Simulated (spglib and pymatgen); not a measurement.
Space group I4/mmm (No. 139); a = b = 5.7084 Å, c = 6.1859 Å, α = β = γ = 90.00°

| atom | site | symmetry | x | y | z |
|---|---|---|---|---|---|
| Fe | 4d | -4m2 | 0.0000 | 0.5000 | 0.2500 |
| Fe | 4e | 4mm | 0.0000 | 0.0000 | 0.2986 |
| Fe | 8h | m.2m | 0.2411 | 0.2411 | 0.0000 |
| N | 2a | 4/mmm | 0.0000 | 0.0000 | 0.0000 |

Problem. Compute the powder pattern for Cu Kα radiation (λ = 1.54184 Å).

Solution. Simulated powder pattern, Cu Kα, λ = 1.54184 Å (kinematic, ideal powder, no thermal factors, no anomalous dispersion; the 30 strongest lines at most, above 1 %, up to 2θ = 90°):

```
2θ (°)  I/Imax (%)    hkl
------  ----------  -----
36.60          1.1  (112)
38.14          1.9  (211)
43.13          100  (202)
44.91           54  (220)
46.85          5.7  (103)
50.16          1.3  (301)
57.45          3.5  (213)
59.80          7.5  (004)
65.39           15  (400)
75.75          3.4  (323)
77.81           13  (224)
81.59           25  (422)
84.24          1.7  (413)
87.65          1.7  (215)
```

Coordinates from mp-555 of the Materials Project (computed, not measured). (spglib and pymatgen; tolerance 0.01 Å.)
